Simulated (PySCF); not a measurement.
Gas-phase reaction: 2 GeBr2 + 3 F2 = 2 GeF3 + 2 Br2

Energies from PySCF, thermal terms from the rigid-rotor harmonic-oscillator model, ideal gas at 1 bar. † marks an energy on the PBE0/def2-TZVP geometry and frequencies; other levels use their own. CCSD(T) freezes the core. 6-31G* has spherical d functions here. Open shells (unrestricted): GeF3 (multiplicity 2); the rest are closed-shell singlets. B3LYP is the form with VWN-RPA correlation. Br, Ge: all electrons, no relativistic terms. GeF3: computed as isolated molecules; such fragments, hydroxides, amides, oligomers or adducts are transient or little studied in the gas. CCSD(T) isn't extrapolated to the basis-set limit.

B3LYP/6-31G* gives ΔH°(298 K) = -1172 kJ.

Task: What do CCSD(T)/def2-TZVPP†, PBE/def2-TZVP†, PBE0/def2-TZVP give?

Result: CCSD(T)/def2-TZVPP†: -1291 kJ; PBE/def2-TZVP†: -1196 kJ; PBE0/def2-TZVP: -1269 kJ. For scale, ΔH°(298 K) is -1172 kJ at this level, -1281 kJ at ωB97M-V/def2-TZVP†, and runs from -1486 to -978 kJ over the 20 levels computed († marks an energy on the PBE0/def2-TZVP geometry).
